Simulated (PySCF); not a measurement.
A structure optimised at PBE0-D3(BJ)/def2-TZVP, used in a PySCF frequency run:

```xyz
4

Sb     0.2731     0.0491     0.0000
H      0.4433    -1.1491     1.2165
H      0.4433    -1.1491    -1.2165
F     -1.6459    -0.0227     0.0000
```
Charge 0, spin multiplicity 1.

Q: Write its SMILES, formula and point group.

A: [F][SbH2], FH₂Sb, Cs

Q: What are its rotational constants (standard atomic weights)?

A: 86.410, 7.9246, 7.9099 GHz
